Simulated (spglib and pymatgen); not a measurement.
# ErZnGa in P6₃mc

Space group P6₃mc (No. 186); a = b = 4.3507 Å, c = 7.0529 Å, α = β = 90.00°, γ = 120.00°

| atom | site | symmetry | x | y | z |
|---|---|---|---|---|---|
| Er | 2a | 3m. | 0.0000 | 0.0000 | 0.4998 |
| Zn | 2b | 3m. | 0.6667 | 0.3333 | 0.2101 |
| Ga | 2b | 3m. | 0.3333 | 0.6667 | 0.2839 |

Task: List all atoms of the conventional cell.

Result: 6 atoms, in fractional coordinates:

```tsv
atom	x	y	z
Er	0.0000	0.0000	0.4998
Er	0.0000	0.0000	0.9998
Zn	0.3333	0.6667	0.7101
Zn	0.6667	0.3333	0.2101
Ga	0.3333	0.6667	0.2839
Ga	0.6667	0.3333	0.7839
```

Coordinates from mp-1018694 of the Materials Project (computed, not measured). (spglib and pymatgen; tolerance 0.01 Å.)
